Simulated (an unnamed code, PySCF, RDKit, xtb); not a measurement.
Two conformers of C3H8O2 (SMILES COCCO), B3LYP-D3(BJ)/def2-TZVP minima.
Conformer 1 (charge 0, multiplicity 1):
```xyz
13

C      1.92608     0.44640     0.13500
O      0.53148     0.63178     0.24361
C     -0.19514    -0.58447     0.28688
C     -1.66601    -0.23298     0.26797
O     -2.02556     0.45792    -0.91696
H      2.38442     1.43341     0.09949
H      2.32356    -0.10196     0.99822
H      2.18536    -0.10419    -0.77783
H      0.05556    -1.20285    -0.58561
H      0.05290    -1.15000     1.19642
H     -1.90613     0.36282     1.15759
H     -2.26298    -1.14573     0.29737
H     -1.40355     1.18985    -1.01063
```
Conformer 2 (charge 0, multiplicity 1):
```xyz
13

C      1.93679     0.14377    -0.19875
O      0.81683     0.37671    -1.02977
C     -0.39005     0.60177    -0.32685
C     -1.04476    -0.68969     0.15792
O     -2.27178    -0.43026     0.82893
H      2.08305     0.97029     0.50783
H      2.80714     0.07489    -0.84941
H      1.84923    -0.78918     0.36895
H     -0.22996     1.27432     0.52575
H     -1.06071     1.10519    -1.02911
H     -0.41147    -1.19333     0.88836
H     -1.18126    -1.36842    -0.69160
H     -2.90306    -0.07607     0.19320
```

No zero-point or thermal terms.

Rows in 6-31G* carry no dispersion term and start afresh at each structure (6-31G* with six Cartesian d functions). MP2/6-31G* freezes PySCF's default core.

Programs: unnamed code (Gaussian basis) for Hartree–Fock, density functionals and correlated methods; PySCF for 6-31G* rows; RDKit for the force fields; xtb for the GFN methods. Each number belongs to the level named beside it.

Q: One of these levels gives 1.80 kcal/mol for the electronic energy of conformer 2 less that of conformer 1. Name it.
A) MP2/6-31G*
B) PBE/def2-TZVPP
C) GFN-FF
D) UFF

A: C, GFN-FF. The others give 0.98 (UFF), 3.96 (PBE/def2-TZVPP), 4.61 (MP2/6-31G*)

The unnamed code is a program for electronic structure.
